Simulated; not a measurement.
# Stack of H-GeGe-H chair under antimonene, shifted by two thirds of the diagonal in a perpendicular field

What dipole does a perpendicular field induce in the stack of H-GeGe-H chair under antimonene, shifted by two thirds of the diagonal, and does the gap follow? A positive field points along +c.

Calculated with an electronic-structure code; plane-wave DFT, PBE-D3(BJ), built-in PAW.

## (1) The starting structure

The cell holds 6 atoms: 2 H, 2 Ge and 2 Sb. Its edges and angles: a = 4.040 Å, b = 4.040 Å, c = 47.220 Å, α = 90.0°, β = 90.0°, γ = 120.0°. Regions: layer 1: H-GeGe-H chair, 4 atoms (2 H and 2 Ge); layer 2: antimonene, 2 atoms (2 Sb). Vacuum lies along c.

## (2) Relaxation

The starting cell is a guess, so the in-plane lattice and the atoms are relaxed first, with the slab cut off from its images along the normal.

input.yaml reads:

```yaml
crystal:
  lattice:
    - [4.04, 0.0, 0.0]
    - [-2.02, 3.4987426313, 0.0]
    - [0.0, 0.0, 47.2200000017]
  atoms:
    - { symbol: H, position: [0.6666666667, 0.3333333333, 0.4140194833] }
    - { symbol: Ge, position: [0.6666666667, 0.3333333333, 0.4459974587] }
    - { symbol: Ge, position: [0.3333333333, 0.6666666667, 0.4629394324] }
    - { symbol: H, position: [0.3333333333, 0.6666666667, 0.4949174079] }
    - { symbol: Sb, position: [0.3333333333, 0.6666666667, 0.5510376959] }
    - { symbol: Sb, position: [0.0, 0.0, 0.5859805167] }
  periodic: [true, true, false]
kpoints:
  mp_grid: { grid: [12, 12, 1] }
hamiltonian:
  xc: pbe
  dispersion: d3bj
scf:
  occupations: { method: fermi_dirac, width: 0.05 }
  convergence: { dr2_threshold: 1.0e-09 }
relax:
  f_tol: 0.004
  max_steps: 90
  cell: {}
output:
  write_potential: true
  write_density: true
  volumetric_format: npy
```

The run is started by

```bash
dft run input.yaml --threads 2 --pin off --max-ram 3072MiB --backend cpu --events-out ev --progress --plain --runs-dir out
```

Numbers of over 12 decimals in the logs are rounded to 6 here.

What it wrote:

```text
Warning: relax.cell: scf.convergence.dr2_threshold = 1e-9 eV is looser than the 1.82740523129e-10 eV advised for a relaxation that steers and ends on the stress (1e-10 eV for each atom of the cell: 6, times the square of relax.cell.stress_2d_tol = 0.05 N/m over 18.1 Å (the atoms' height at the walk's start and 5 Å past either face), 2.759e-2 GPa, over a crystal's default 0.05). What an SCF threshold leaves in a stress goes as its square root, and in the free energy as the threshold itself, and one threshold admits the most on a small cell: [figures from the program's tests cut] Set scf.convergence.dr2_threshold to 1.82740523129e-10 eV or tighter. [rest of the remark cut]
Engine: dft, x86_64-unknown-linux-gnu
Pseudopotentials: kind: paw
Pseudopotential: H, paw, valence charge 1, recommended cutoff 420 eV (normal), H.paw
Pseudopotential: Ge, paw, valence charge 14, recommended cutoff 420 eV (normal), Ge.paw
Pseudopotential: Sb, paw, valence charge 15, recommended cutoff 420 eV (normal), Sb.paw
Functional definition: PBE
  parameter kappa = 0.804
  parameter beta = 0.066725
  exchange = pbe_x(kappa = kappa, mu = beta*pi^2/3)
  correlation = pbe_c(beta = beta)
Crystal: 6 atoms, lattice volume = 667.451 Å³
Basis set: ecut = 420 eV, 13081 PW (Γ), exchange–correlation on 60×60×640 points (8 copies of the dense FFT grid, shifted against one another)
Bands: 36, of which v1, the nominal top of the filled ones, is band 30 counted from 1 (29 counted from 0)
Symmetry: 6 space group operations
Space group: P3m1 (ITA 156), of the structure as read, at distance tolerance 8.7e-5 Å
k-points: 19 of 144 (time reversal used)
Non-local potential: H, projectors of the file, l = 0: 2, l = 1: 1
Non-local potential: Ge, projectors of the file, l = 0: 2, l = 1: 2, l = 2: 3, l = 3: 1
Non-local potential: Sb, projectors of the file, l = 0: 2, l = 1: 2, l = 2: 2, l = 3: 2
PAW form: soft (Blöchl's): semilocal exchange-correlation on the pseudo side does not see the compensation charge
PAW one-centre angular grid: H, 110 points (default); XC on 64 Gauss nodes
PAW one-centre angular grid: Ge, 590 points (default); XC on 64 Gauss nodes
PAW one-centre angular grid: Sb, 590 points (default); XC on 64 Gauss nodes
Initial density: superposition of atomic densities (neutral atoms: chi_scale 0, normalization atom), corrected by the library's trained network
Initial wavefunctions: pseudopotential atomic-orbital guess
Functional: x = pbe(κ = 0.804, μ = 0.219515), c = pbe(β = 0.066725)
SCF iter   1: F=—  HF=-21590.984378 eV  |F-HF|=—  |Δ(HF+E_count)|=         —  Δρ=8.06e-4  dr2=1.96e-2  ethr=1.77e-3  ⟨swp⟩=13.6  Hψ=4072  notcnv=0  defer=1
preconditioner: auto → Resta (q_TF=auto, 1.826 Å⁻¹)  ε∞=1.6  [insulator: Δε(μ)=1.100 eV  Ē_g=8.125 eV  σ=0.050 eV  W_gap=1.00  n_scr=56 (ndim 8)  ℏωp=6.4 eV  f_vac=0.767  D(μ)=0.00/eV (n_scr^D=0)  ε∞_Penn≈1.6  vacuum switching on, ρ_ref=4.8e-3 e/Å³]
SCF iter   2: F=—  HF=-21590.985652 eV  |F-HF|=—  |Δ(HF+E_count)|=   1.27e-3  Δρ=8.95e-4  dr2=6.66e-2  ethr=3.26e-5  ⟨swp⟩=3.9  Hψ=1758  notcnv=0  defer=16
SCF iter   3: F=—  HF=-21590.979520 eV  |F-HF|=—  |Δ(HF+E_count)|=   6.13e-3  Δρ=3.43e-4  dr2=3.07e-3  ethr=3.26e-5  ⟨swp⟩=2.8  Hψ=894  notcnv=0  defer=16
SCF iter   4: F=—  HF=-21590.980325 eV  |F-HF|=—  |Δ(HF+E_count)|=   8.05e-4  Δρ=1.54e-4  dr2=6.24e-4  ethr=5.12e-6  ⟨swp⟩=4.1  Hψ=1497  notcnv=0  defer=16
SCF iter   5: F=—  HF=-21590.980397 eV  |F-HF|=—  |Δ(HF+E_count)|=   7.23e-5  Δρ=7.35e-5  dr2=4.52e-5  ethr=1.04e-6  ⟨swp⟩=2.5  Hψ=874  notcnv=0  defer=16
SCF iter   6: F=—  HF=-21590.980445 eV  |F-HF|=—  |Δ(HF+E_count)|=   4.77e-5  Δρ=3.03e-5  dr2=1.09e-5  ethr=7.53e-8  ⟨swp⟩=2.9  Hψ=1345  notcnv=0  defer=16
SCF iter   7: F=—  HF=-21590.980465 eV  |F-HF|=—  |Δ(HF+E_count)|=   2.04e-5  Δρ=8.20e-6  dr2=5.37e-7  ethr=1.82e-8  ⟨swp⟩=2.9  Hψ=1358  notcnv=0  defer=16
SCF iter   8: F=—  HF=-21590.980503 eV  |F-HF|=—  |Δ(HF+E_count)|=   3.79e-5  Δρ=3.30e-6  dr2=6.27e-8  ethr=8.96e-10  ⟨swp⟩=3.0  Hψ=1173  notcnv=0  defer=16
SCF iter   9: F=—  HF=-21590.980504 eV  |F-HF|=—  |Δ(HF+E_count)|=   6.84e-7  Δρ=6.61e-7  dr2=3.09e-9  ethr=1.05e-10  ⟨swp⟩=2.7  Hψ=1313  notcnv=0  defer=16
SCF iter  10: F=-21590.980504 eV  HF=-21590.980504 eV  |F-HF|=7.47e-9  |Δ(HF+E_count)|=   1.55e-8  Δρ=1.70e-7  dr2=2.87e-10  ethr=1.67e-12  ⟨swp⟩=11.8  Hψ=5045  notcnv=0
SCF 1 converged in 10 iterations: F = -21590.980504 eV  dr2 = 2.87e-10
  greatest PAW one-centre occupation: 0.998 electrons in one spin orbital (limit 2), on the Ge atom at site 1 (counted from 0), in its partial waves of l = 2
relax step   1: F+E_penalty+E_count = -21590.98050405 eV  Δ(F+E_penalty+E_count) = +0.000e0 eV  max|allowed force component| = 1.149e0 eV/Å  Δτ_max = 0.0000 Å  P = -0.002 N/m  Ω = 667.451 Å³  fix = [c, alpha, beta]  reactions: c -0.000 N/m  (10 SCF iters, accepted)
Crystal: 6 atoms, lattice volume = 672.798 Å³
Basis set: ecut = 420 eV, 13141 PW (Γ), exchange–correlation on 60×60×640 points (8 copies of the dense FFT grid, shifted against one another)
Initial density: handed on by an earlier stage of this run
Initial wavefunctions: those handed on with the density
iter 1 solved again at ethr=1.72e-4 eV; its pass at ethr=3.10e-3 eV (dr2=1.03e-1 eV) is discarded
SCF iter   1: F=—  HF=-21591.051775 eV  |F-HF|=—  |Δ(HF+E_count)|=         —  Δρ=5.02e-3  dr2=1.03e-1  ethr=1.72e-4  ⟨swp⟩=2.3  Hψ=4708  notcnv=0
preconditioner: auto → Resta (q_TF=auto, 1.824 Å⁻¹)  ε∞=1.6  [insulator: Δε(μ)=0.859 eV  Ē_g=8.062 eV  σ=0.050 eV  W_gap=1.00  n_scr=56 (ndim 8)  ℏωp=6.4 eV  f_vac=0.766  D(μ)=0.00/eV (n_scr^D=0)  ε∞_Penn≈1.6  vacuum switching on, ρ_ref=4.7e-3 e/Å³]
SCF iter   2: F=—  HF=-21591.047290 eV  |F-HF|=—  |Δ(HF+E_count)|=   4.48e-3  Δρ=2.32e-3  dr2=5.45e-2  ethr=1.72e-4  ⟨swp⟩=3.2  Hψ=1072  notcnv=0
SCF iter   3: F=—  HF=-21591.061788 eV  |F-HF|=—  |Δ(HF+E_count)|=   1.45e-2  Δρ=1.98e-3  dr2=1.92e-1  ethr=9.09e-5  ⟨swp⟩=4.8  Hψ=1694  notcnv=0  defer=5  recentre
SCF iter   4: F=—  HF=-21591.043796 eV  |F-HF|=—  |Δ(HF+E_count)|=   1.80e-2  Δρ=4.76e-4  dr2=4.63e-3  ethr=9.09e-5  ⟨swp⟩=3.7  Hψ=1071  notcnv=0  defer=17
SCF iter   5: F=—  HF=-21591.043477 eV  |F-HF|=—  |Δ(HF+E_count)|=   3.19e-4  Δρ=1.42e-4  dr2=1.69e-4  ethr=7.72e-6  ⟨swp⟩=2.5  Hψ=922  notcnv=0  defer=17
SCF iter   6: F=—  HF=-21591.043502 eV  |F-HF|=—  |Δ(HF+E_count)|=   2.52e-5  Δρ=4.11e-5  dr2=1.71e-5  ethr=2.81e-7  ⟨swp⟩=3.8  Hψ=1395  notcnv=0  defer=17
SCF iter   7: F=—  HF=-21591.043526 eV  |F-HF|=—  |Δ(HF+E_count)|=   2.33e-5  Δρ=1.32e-5  dr2=1.43e-6  ethr=2.85e-8  ⟨swp⟩=3.2  Hψ=1186  notcnv=0  defer=17
[...]
SCF iter   5: F=—  HF=-21591.054116 eV  |F-HF|=—  |Δ(HF+E_count)|=   1.36e-4  Δρ=6.01e-5  dr2=2.04e-5  ethr=2.23e-6  ⟨swp⟩=2.3  Hψ=825  notcnv=0
SCF iter   6: F=—  HF=-21591.054113 eV  |F-HF|=—  |Δ(HF+E_count)|=   2.53e-6  Δρ=1.46e-5  dr2=3.41e-6  ethr=3.41e-8  ⟨swp⟩=3.5  Hψ=1215  notcnv=0
SCF iter   7: F=—  HF=-21591.054154 eV  |F-HF|=—  |Δ(HF+E_count)|=   4.03e-5  Δρ=4.31e-6  dr2=1.18e-7  ethr=5.68e-9  ⟨swp⟩=3.2  Hψ=1246  notcnv=0
SCF iter   8: F=—  HF=-21591.054154 eV  |F-HF|=—  |Δ(HF+E_count)|=   3.31e-7  Δρ=1.31e-6  dr2=1.36e-8  ethr=1.97e-10  ⟨swp⟩=2.8  Hψ=1271  notcnv=0
SCF iter   9: F=-21591.054154 eV  HF=-21591.054154 eV  |F-HF|=4.67e-9  |Δ(HF+E_count)|=   6.55e-8  Δρ=3.15e-7  dr2=7.37e-10  ethr=1.67e-12  ⟨swp⟩=9.4  Hψ=5573  notcnv=0
SCF 3 converged in 9 iterations: F = -21591.054154 eV  dr2 = 7.37e-10
relax step   3: F+E_penalty+E_count = -21591.05415397 eV  Δ(F+E_penalty+E_count) = -1.059e-2 eV  max|allowed force component| = 9.219e-2 eV/Å  Δτ_max = 0.0627 Å  P = +0.073 N/m  Ω = 671.181 Å³  energy of the carried Pulay correction = -2.609e-4 eV  fix = [c, alpha, beta]  reactions: c +0.000 N/m  (9 SCF iters, accepted)
[...]
relax step   4: F+E_penalty+E_count = -21591.05487333 eV  Δ(F+E_penalty+E_count) = -7.194e-4 eV  max|allowed force component| = 2.207e-2 eV/Å  Δτ_max = 0.0255 Å  P = +0.019 N/m  Ω = 670.364 Å³  energy of the carried Pulay correction = -2.039e-4 eV  fix = [c, alpha, beta]  reactions: c +0.000 N/m  (9 SCF iters, accepted)
[...]
relax step   5: F+E_penalty+E_count = -21591.05496670 eV  Δ(F+E_penalty+E_count) = -9.337e-5 eV  max|allowed force component| = 7.720e-3 eV/Å  Δτ_max = 0.0085 Å  P = +0.008 N/m  Ω = 670.751 Å³  energy of the carried Pulay correction = -2.309e-4 eV  fix = [c, alpha, beta]  reactions: c +0.000 N/m  (8 SCF iters, accepted)
[...]
relax step   6: F+E_penalty+E_count = -21591.05498362 eV  Δ(F+E_penalty+E_count) = -1.692e-5 eV  max|allowed force component| = 7.670e-4 eV/Å  Δτ_max = 0.0087 Å  P = -0.002 N/m  Ω = 670.956 Å³  energy of the carried Pulay correction = -2.453e-4 eV  fix = [c, alpha, beta]  reactions: c -0.000 N/m  (8 SCF iters, accepted)
Initial wavefunctions: pseudopotential atomic-orbital guess (no wavefunctions were taken with the density)
iter 1 solved again at ethr=6.92e-7 eV; its pass at ethr=3.10e-3 eV (dr2=4.15e-4 eV) is discarded
SCF iter   1: F=—  HF=-21591.048069 eV  |F-HF|=—  |Δ(HF+E_count)|=         —  Δρ=9.60e-5  dr2=1.58e-6  ethr=6.92e-7  ⟨swp⟩=5.0  Hψ=6387  notcnv=0
preconditioner: auto → Resta (q_TF=auto, 1.824 Å⁻¹)  ε∞=1.6  [insulator: Δε(μ)=0.888 eV  Ē_g=8.058 eV  σ=0.050 eV  W_gap=1.00  n_scr=56 (ndim 8)  ℏωp=6.4 eV  f_vac=0.761  D(μ)=0.00/eV (n_scr^D=0)  ε∞_Penn≈1.6  vacuum switching on, ρ_ref=4.7e-3 e/Å³]
SCF iter   2: F=—  HF=-21591.052614 eV  |F-HF|=—  |Δ(HF+E_count)|=   4.54e-3  Δρ=4.81e-5  dr2=1.07e-6  ethr=2.64e-9  ⟨swp⟩=3.9  Hψ=1536  notcnv=0
SCF iter   3: F=—  HF=-21591.054399 eV  |F-HF|=—  |Δ(HF+E_count)|=   1.78e-3  Δρ=2.24e-5  dr2=3.09e-6  ethr=1.78e-9  ⟨swp⟩=3.7  Hψ=1163  notcnv=0  recentre
SCF iter   4: F=—  HF=-21591.055091 eV  |F-HF|=—  |Δ(HF+E_count)|=   6.93e-4  Δρ=6.22e-6  dr2=6.73e-8  ethr=1.78e-9  ⟨swp⟩=2.8  Hψ=849  notcnv=0
SCF iter   5: F=—  HF=-21591.055211 eV  |F-HF|=—  |Δ(HF+E_count)|=   1.20e-4  Δρ=1.46e-6  dr2=1.09e-8  ethr=1.12e-10  ⟨swp⟩=3.0  Hψ=957  notcnv=0
SCF iter   6: F=-21591.055228 eV  HF=-21591.055227 eV  |F-HF|=1.06e-6  |Δ(HF+E_count)|=   1.57e-5  Δρ=3.38e-7  dr2=9.34e-10  ethr=1.67e-12  ⟨swp⟩=16.2  Hψ=6251  notcnv=0
SCF 7 converged in 6 iterations: F = -21591.055228 eV  dr2 = 9.34e-10
relax step   7: F+E_penalty+E_count = -21591.05522789 eV  Δ(F+E_penalty+E_count) = -2.443e-4 eV  max|allowed force component| = 7.127e-4 eV/Å  Δτ_max = 0.0000 Å  P = -0.002 N/m  Ω = 670.956 Å³  fix = [c, alpha, beta]  reactions: c -0.000 N/m  stress off target by 2.36e-3 N/m on what of the cell is left free  SCF on the basis re-selected at this cell (its energy is not comparable with the rows above)  (6 SCF iters)
basis re-selected at this cell: Δ(F+E_penalty+E_count) = -2.443e-4 eV, ΔP = -0.001 N/m vs the last step (what re-selecting the basis moved, of the pressure what is left beyond the Pulay correction that the steps carried, after the strain that the cell walked since its last selection, with what the two solves' SCF thresholds leave and, on support functions, any second-order correction that the steps lacked; it is no m [...]
WARN: The output density's exchange-correlation potential varies sharply where the density is thin. Do not read a vacuum level from v_tot or v_xc, or from such a field of the output density. On a cell that repeats whose density bears no net charge and no dipole along the vacuum's axis use v_es (v_loc + v_h of the components); under efield.dipole_correction with no amplitude use v_es + v_field, which holds any externa [...]
SCF converged after 6 iterations
Free energy (F): -21591.055228 eV
Harris-Foulkes:  -21591.055227 eV  (|F-HF|=1.06e-6)
Internal energy: -21591.055225 eV  (E = F + TS)
E sigma→0 (E₀):  -21591.055226 eV
Entropy (-TS):   -0.000003 eV (-0.001 meV/atom)
Fermi energy:    -4.222667 eV
--- Per-component energies (eV) ---
  E_band       = -1431.075761
  E_kinetic    = 661.689724
  E_local      = -201339.308509  (includes V_loc(G=0)·N_el)
  E_nonlocal   = 1565.962197
  E_hartree    = 99820.757189
  E_xc         = -444.080693
  E_vxc        = -342.174285  (∫ρ·V_xc dr)
  E_paw        = -13192.935693  (= ΣΔE_a)
  E_vpaw       = -1618.753580  (= ΣTr[D̂ρ^β])
  E_aug_tail   = -0.001956  (compensation charges beyond the density's cutoff)
  E_ewald      = 91337.807462
  E_disp       = -0.944946  (pairwise vdW)
  E_smearing   = -0.000003  (= −TS)
  E_closure    = 0.000000  (closes the sum)
  Σ components = -21591.055228   (vs F -21591.055228, Δ=0.00e0)
--- Forces (eV/Å), atoms counted from 1 ---
  atom   1  H     -0.00000000    -0.00000000     0.00012073
  atom   2  Ge     0.00000000     0.00000000    -0.00013591
  atom   3  Ge     0.00000000    -0.00000000    -0.00071428
  atom   4  H      0.00000000     0.00000000     0.00041773
  atom   5  Sb     0.00000000     0.00000000     0.00003577
  atom   6  Sb     0.00000000    -0.00000000     0.00026648
  max |Σ_I F_I| component: 9.48e-6 eV/Å
--- 2D stress c σ (N/m, compression-positive) ---
       -0.002365      -0.000000       0.000000
       -0.000000      -0.002365       0.000000
        0.000000       0.000000      -0.000000
  P = ½ c Tr σ = -0.0024 N/m
--- Band table (eV; the first three rows and the last of 19) ---
  k-point 0: bands = [... 26 lower, -4.8892, -4.8892, -4.6848, -4.6848, -3.7962, -2.9419, -1.9103, -1.9103, ... 2 higher]
  k-point 1: bands = [... 26 lower, -5.4566, -5.3716, -5.0459, -4.8668, -2.9984, -2.5091, -1.9670, -1.7425, ... 2 higher]
  k-point 2: bands = [... 26 lower, -6.5618, -5.4057, -5.3505, -5.2675, -2.9613, -2.4422, -1.4299, -1.3544, ... 2 higher]
  k-point 18: bands = [... 26 lower, -8.0884, -7.9286, -6.7042, -6.6052, -3.4606, -1.4275, -1.3758, -0.4263, ... 2 higher]
  the weakly bound empty levels are not read free of the cell's end (no_gap_told)
--- Relaxed structure (6 steps of the walk, 6 accepted, 1 SCFs on fresh bases) ---
  F+E_penalty+E_count = -21591.05522789 eV   max|allowed force component| = 7.127e-4 eV/Å   (the final SCF, on the basis selected at the relaxed cell)
  cell:  # Å, volume = 670.9564 Å³
    - [4.050595, 0.0, 0]
    - [-2.025298, 3.507918, 0]
    - [0, 0, 47.2200000017]
  atoms:
    - { symbol: H, position: [0.666667, 0.333333, 0.410973] }
    - { symbol: Ge, position: [0.666667, 0.333333, 0.443814] }
    - { symbol: Ge, position: [0.333333, 0.666667, 0.459443] }
    - { symbol: H, position: [0.333333, 0.666667, 0.492334] }
    - { symbol: Sb, position: [0.333333, 0.666667, 0.556615] }
    - { symbol: Sb, position: [-1.707217091906688e-17, -3.1060388992401546e-17, 0.591713] }
```

It took 3.5 min on 2 threads of Intel Xeon at 2.70GHz, shared host; peak memory 1 GiB; 6.8 min of CPU time.

Relaxation path:

| step | energy less that of the first step (eV) | largest force component (eV/Å) | volume (Å³) |
| --- | --- | --- | --- |
| 1 | 0.0000 | 1.1494 | 667.45 |
| 2 | -0.0631 | 0.2209 | 672.80 |
| 3 | -0.0737 | 0.0922 | 671.18 |
| 4 | -0.0744 | 0.0221 | 670.36 |
| 5 | -0.0745 | 0.0077 | 670.75 |
| 6 | -0.0745 | 0.0008 | 670.96 |
| 7* | -0.0747 | 0.0007 | 670.96 |

Relaxation steps marked * repeat the geometry before them on a plane-wave basis chosen anew for their cell, so energy and pressure can jump there.

Forces are held to the 6 operations that the run works with; a distortion that breaks them can't arise in this run.

| cell as run | before | after | change |
| --- | --- | --- | --- |
| a (Å) | 4.040 | 4.051 | +0.3 % |
| b (Å) | 4.040 | 4.051 | +0.3 % |

The atoms that moved most (Å, along periodic axes as changes of fractional coordinates times the final cell, across vacuum about the mean position):

| atom | dx | dy | dz | length |
| --- | --- | --- | --- | --- |
| Sb6 | 0.000 | 0.000 | 0.271 | 0.271 |
| Sb5 | 0.000 | 0.000 | 0.263 | 0.263 |
| Ge3 | 0.000 | 0.000 | -0.165 | 0.165 |
| H1 | 0.000 | 0.000 | -0.144 | 0.144 |
| H4 | 0.000 | 0.000 | -0.122 | 0.122 |
| Ge2 | 0.000 | 0.000 | -0.103 | 0.103 |

Final coordinates:

```xyz
6
Lattice="4.0506 0.0000 0.0000 -2.0253 3.5079 0.0000 0.0000 0.0000 47.2200" Properties=species:S:1:pos:R:3
H     2.0253    1.1693   19.4061
Ge    2.0253    1.1693   20.9569
Ge    0.0000    2.3386   21.6949
H     0.0000    2.3386   23.2480
Sb    0.0000    2.3386   26.2834
Sb    0.0000    0.0000   27.9407
```

The lattice constant a goes from 4.040 to 4.051 Å.

[end of part 1 of 2]

[Logs are printed without paths, hosts, clocks, repeated set-up lines and the standing remarks that a program may print on its own settings, such as how far it seeks lower states.]

[Hosts, paths, dates, database ids (printed as entryN), source tags and the programs' standing remarks are cut or masked in the printed files.]

[Maps of the electrostatic potential energy from the program leave out the sawtooth potential of an applied field or a dipole correction, so their vacuum need not be flat; planar profiles and work functions include it.]
